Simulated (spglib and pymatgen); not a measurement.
## RbMnO2: one structure

Space group P-1 (No. 2); a = 6.552 Å, b = 7.738 Å, c = 8.496 Å, α = 77.12°, β = 88.58°, γ = 78.77°

```json
[
 {"atom": "Rb", "site": "2i", "symmetry": "1", "x": "0.1569", "y": "0.1111", "z": "0.1187"},
 {"atom": "Rb", "site": "2i", "symmetry": "1", "x": "0.1751", "y": "0.1288", "z": "0.5308"},
 {"atom": "Rb", "site": "2i", "symmetry": "1", "x": "0.0192", "y": "0.4576", "z": "0.7661"},
 {"atom": "Mn", "site": "2i", "symmetry": "1", "x": "0.4147", "y": "0.6780", "z": "0.2147"},
 {"atom": "Mn", "site": "2i", "symmetry": "1", "x": "0.5996", "y": "0.3261", "z": "0.4510"},
 {"atom": "Mn", "site": "2i", "symmetry": "1", "x": "0.5975", "y": "0.3229", "z": "0.1181"},
 {"atom": "O", "site": "2i", "symmetry": "1", "x": "0.2264", "y": "0.7757", "z": "0.3627"},
 {"atom": "O", "site": "2i", "symmetry": "1", "x": "0.7887", "y": "0.2368", "z": "0.2994"},
 {"atom": "O", "site": "2i", "symmetry": "1", "x": "0.2263", "y": "0.7694", "z": "0.0362"},
 {"atom": "O", "site": "2i", "symmetry": "1", "x": "0.3912", "y": "0.3839", "z": "0.6068"},
 {"atom": "O", "site": "2i", "symmetry": "1", "x": "0.6099", "y": "0.6176", "z": "0.0541"},
 {"atom": "O", "site": "2i", "symmetry": "1", "x": "0.3982", "y": "0.3744", "z": "0.2788"}
]
```

**Question.** List the spots of the zero-order Laue zone for the beam along [101].

**Answer.** one of each Friedel pair, out to 0.54 1/Å (kinematic intensities, thin crystal, no double diffraction; above 0.5 % of the strongest):

```tsv
hkl	g (1/Å)	d (Å)	I (%)
010	0.135	7.399	37
1 0 -1	0.195	5.125	2.6
1 1 -1	0.235	4.248	8.8
1 -1 -1	0.239	4.180	1.0
020	0.270	3.700	33
1 2 -1	0.331	3.025	29
1 -2 -1	0.336	2.975	12
2 0 -2	0.390	2.563	2.6
030	0.405	2.466	4.6
2 1 -2	0.411	2.435	2.2
2 -1 -2	0.415	2.409	85
1 3 -1	0.447	2.238	3.7
1 -3 -1	0.453	2.208	1.5
2 2 -2	0.471	2.124	43
2 -2 -2	0.479	2.090	5.0
040	0.541	1.850	36
```

The structure is the DFT-relaxed one (GGA, GGA+U or r2SCAN) of Materials Project entry mp-559700. By spglib and pymatgen, symprec 0.01 Å.
